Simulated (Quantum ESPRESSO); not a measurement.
## LiF (Griceite): from Born charge to LO-TO splitting

Wanted: the LO mode of LiF (Griceite) from the TO mode and the field response.

Program: Quantum ESPRESSO 7.5. Level of theory: DFT LDA, scalar-relativistic, plane waves, PseudoDojo norm-conserving pseudopotentials. Results are calculated unless marked as measured.

### Step 1. Set-up

The structure is cubic, space group Fm-3m (No. 225). Conventional cell: a = 3.905 Å, b = 3.905 Å, c = 3.905 Å, α = 90.00°, β = 90.00°, γ = 90.00°. Nearest to Li lie 6 F at 1.95 Å. F has 6 Li at 1.95 Å nearest. Farther neighbours and most contacts between anions are not listed.

As a file:

```
Li F
1.0
     0.00000    1.95248    1.95248
     1.95248    0.00000    1.95248
     1.95248    1.95248    0.00000
Li F
1 1
Direct
  0.00000 0.00000 0.00000
  0.50000 0.50000 0.50000
```

This is the cell after its relaxation at this level of theory, not the database cell from which that began.

### Step 2. What the response run gave

A linear-response run on the relaxed cell, with the response to an electric field; only its zone-centre results are used. Cutoff 84 Ry, k mesh 8×8×8.

Log:

```text
[banners, grids, parts of the stress and lines that vanish by symmetry left out]
Program PHONON v.7.5
     Reading xml data from directory:

[...]
Exchange-correlation= PW
                           (   1   4   0   0   0   0   0)
[...]
kinetic-energy cut-off    =      84.0000  Ry
     charge density cut-off    =     336.0000  Ry
     convergence threshold     =      1.0E-18
[...]
Exchange-correlation= PW
                           (   1   4   0   0   0   0   0)
[...]
q = (   0.0000000   0.0000000   0.0000000 )
     49 Sym.Ops. (with q -> -q+G )
     G cutoff =  231.7291  (  10417 G-vectors)     FFT grid: ( 32, 32, 32)
     number of k points=    29
[...]
Mode symmetry, O_h (m-3m)  point group:
[...]
Dielectric constant
[...]
End of electric fields calculation
          Dielectric constant in cartesian axis
          (       2.113504055       0.000000000      -0.000000000 )
          (       0.000000000       2.113504055       0.000000000 )
          (       0.000000000       0.000000000       2.113504055 )
          Effective charges (d Force / dE) in cartesian axis without acoustic sum rule applied (asr)
           atom    1  Li    Mean Z*:        1.04182
      Ex  (        1.04182        0.00000       -0.00000 )
      Ey  (        0.00000        1.04182       -0.00000 )
      Ez  (        0.00000       -0.00000        1.04182 )
           atom    2  F     Mean Z*:       -1.04144
      Ex  (       -1.04144        0.00000       -0.00000 )
      Ey  (        0.00000       -1.04144        0.00000 )
      Ez  (       -0.00000        0.00000       -1.04144 )
          Effective charges Sum: Mean:        0.00038
[...]
Effective charges (d Force / dE) in cartesian axis with asr applied:
           atom    1  Li    Mean Z*:        1.04163
[...]
atom    2  F     Mean Z*:       -1.04163
[...]
Representation #   1 modes #   1   2   3
[...]
End of self-consistent calculation
     Convergence has been achieved
     Representation #   2 modes #   4   5   6
[...]
End of self-consistent calculation
     Convergence has been achieved
[...]
Dielectric constant in cartesian axis
          (       2.113504055       0.000000000      -0.000000000 )
          (       0.000000000       2.113504055       0.000000000 )
          (       0.000000000       0.000000000       2.113504055 )
          Effective charges (d Force / dE) in cartesian axis without acoustic sum rule applied (asr)
           atom    1  Li    Mean Z*:        1.04182
      Ex  (        1.04182        0.00000       -0.00000 )
      Ey  (        0.00000        1.04182       -0.00000 )
      Ez  (        0.00000       -0.00000        1.04182 )
           atom    2  F     Mean Z*:       -1.04144
      Ex  (       -1.04144        0.00000       -0.00000 )
      Ey  (        0.00000       -1.04144        0.00000 )
      Ez  (       -0.00000        0.00000       -1.04144 )
          Effective charges Sum: Mean:        0.00038
[...]
Effective charges (d Force / dE) in cartesian axis with asr applied:
           atom    1  Li    Mean Z*:        1.04163
[...]
atom    2  F     Mean Z*:       -1.04163
[...]
q = (    0.000000000   0.000000000   0.000000000 )
[...]
freq (    1) =       0.099490 [THz] =       3.318617 [cm-1]
     freq (    2) =       0.099490 [THz] =       3.318617 [cm-1]
     freq (    3) =       0.099490 [THz] =       3.318617 [cm-1]
     freq (    4) =      10.278650 [THz] =     342.858854 [cm-1]
     freq (    5) =      10.278650 [THz] =     342.858854 [cm-1]
     freq (    6) =      10.278650 [THz] =     342.858854 [cm-1]
[...]
Mode symmetry, O_h (m-3m)  point group:
     freq (   1-   3) =          3.3  [cm-1]   --> T_1u G_15  G_4- I
     freq (   4-   6) =        342.9  [cm-1]   --> T_1u G_15  G_4- I

   JOB DONE.
```

| quantity | value |
| --- | --- |
| cell volume Ω (Å³) | 14.886 |
| mass of Li (u) | 6.940 |
| mass of F (u) | 18.998 |
| Born charge of Li, raw (e) | 1.042 |
| Born charge of F, raw (e) | -1.041 |
| ε∞ | 2.114 |
| ω(TO) after the sum rule (cm⁻¹) | 342.9 |

### Step 3. The calculation

The charges must sum to zero over the cell; taking off their mean, 0.000 e, leaves Z* = 1.042 e on Li. In the polar mode Li moves against F, so the reduced mass is μ = 6.94 × 19.00 / 25.94 = 5.083 u.

A longitudinal wave builds up a field that adds to the restoring force: ω(LO)² = ω(TO)² + 4π Z*² / (μ Ω ε∞), in Hartree atomic units. With μ = 9266 electron masses and Ω = 100.46 bohr³ the second term is 6.9299e-06 Ha², or 333809 cm⁻² (1 Ha = 219474.6 cm⁻¹).

So ω(LO) = √(117553 + 333809) = 671.8 cm⁻¹, and by the Lyddane-Sachs-Teller relation ε₀ = ε∞ (ω(LO)/ω(TO))² = 8.12.

### Step 4. Check against the program

The analysis program adds the same non-analytic term to the full matrix, here for q along (1 0 0).

Log:

```text
[banner, memory and clock lines left out]
Program DYNMAT v.7.5

     Reading Dynamical Matrix from file g.dyn
     ...Force constants read
     ...epsilon and Z* read

     Polarizability (A^3 units)
     multiply by 0.729305 for Clausius-Mossotti correction
         1.319083    0.000000    0.000000
         0.000000    1.319083    0.000000
        -0.000000    0.000000    1.319083

     IR activities are in (D/A)^2/amu units

# mode   [cm-1]    [THz]      IR
    1     -0.00   -0.0000    0.0000
    2      0.00    0.0000    0.0000
    3      0.00    0.0000    0.0000
    4    342.86   10.2785    4.9245
    5    342.86   10.2785    4.9245
    6    671.85   20.1414    4.9245
```

ε₀ comes from the program's run without a direction of q.

| quantity | by hand | program |
| --- | --- | --- |
| ω(LO) (cm⁻¹) | 671.8 | 671.9 |
| ε₀ | 8.12 | 8.12 |

### Step 5. What came out

| Quantity | Value |
| --- | --- |
| TO mode | 342.9 cm⁻¹ |
| LO mode | 671.9 cm⁻¹ |
| static dielectric constant | 8.116 |

**Reading.** The LO mode of LiF (Griceite) lies at 672 cm⁻¹, 329 cm⁻¹ above the TO mode; the formula meets the program within 0.1 cm⁻¹, as it must for a cubic crystal with one polar mode. ω(LO)² − ω(TO)² goes with Z*²/ε∞: an error of 5 % in ε∞ would move the LO mode by 11.9 cm⁻¹, and semilocal functionals tend to overestimate ε∞. These are harmonic values at zero temperature, at the volume of this functional, for the structure held cubic; stability elsewhere in the zone is no part of this calculation.

Measured cost of this study's runs, whether or not they are used above (LDA, LiF, 2 atoms, k-mesh 8×8×8), on shared hosts:

| program | run | cutoff | hardware | runs | wall time |
| --- | --- | --- | --- | --- | --- |
| Quantum ESPRESSO's pw.x | SCF | 84 Ry | 4 MPI ranks of Intel Xeon at 2.50GHz (Skylake/Cascade Lake) | 2 | 7 to 7.4 s each |
| Quantum ESPRESSO's pw.x | cell relaxation | 101 Ry | 4 MPI ranks of Intel Xeon at 2.50GHz (Skylake/Cascade Lake) | 1 | 70 s |
| Quantum ESPRESSO's ph.x | phonons by linear response | 84 Ry | 4 MPI ranks of Intel Xeon at 2.50GHz (Skylake/Cascade Lake) | 1 | 67 s |
| Quantum ESPRESSO's dynmat.x | zone-centre modes, IR and Raman | 84 Ry | 1 thread of Intel Xeon at 2.50GHz (Skylake/Cascade Lake) | 2 | 0.84 to 1.3 s each |

Each time is that of one step. Some steps read the files of earlier runs, which need not all be listed here.

[Host names and launcher messages were left out of these logs when they were recorded.]

[Logs are printed without paths, hosts, clocks, repeated set-up lines and the standing remarks that a program may print on its own settings, such as how far it seeks lower states.]

[Hosts, paths, dates, database ids (printed as entryN), source tags and the programs' standing remarks are cut or masked in the printed files.]
